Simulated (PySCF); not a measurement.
Gas-phase reaction: 2 (CH₃)₂SiH₂ → 2 SiH₄ + C₄H₈ (trans-2-butene)

Energies from PySCF (xtb for GFN2), thermal terms from the rigid-rotor harmonic-oscillator model, ideal gas at 1 bar. † marks an energy on the PBE0/def2-TZVP geometry and frequencies; other levels use their own. All species are closed-shell singlets. The harmonic model lacks anharmonicity and excited electronic states, which grow with temperature; levels with a mode under 35 cm⁻¹ are left out. Internal rotation in (CH₃)₂SiH₂, C₄H₈ (trans-2-butene) is treated as a harmonic vibration of one conformer, which makes the entropy rough.

| level | ΔE electronic, kJ | ΔH°(298 K), kJ | ΔS°(298 K), J/K | ΔG°(1200 K), kJ |
|---|---|---|---|---|
| BLYP/def2-TZVP† | 207 | 183 | 107 | 66 |
| GFN2-xTB | 29 | 0 | 102 | -116 |
| M06-2X/def2-TZVP† | 254 | 231 | 107 | 113 |
| PBE/def2-SVP | 225 | 201 | 107 | 83 |
| PBE/def2-TZVP† | 242 | 219 | 107 | 101 |
| PBE0/def2-QZVP† | 258 | 234 | 107 | 117 |
| PBE0/def2-TZVP | 254 | 231 | 107 | 114 |
| r2SCAN/def2-TZVP† | 259 | 235 | 107 | 118 |
| LDA/def2-TZVP† | 270 | 247 | 107 | 130 |
| ωB97M-V/def2-TZVP† | 255 | 231 | 107 | 114 |
ΔH° is lowest at GFN2-xTB and highest at LDA/def2-TZVP†. No reference value is set beside these.
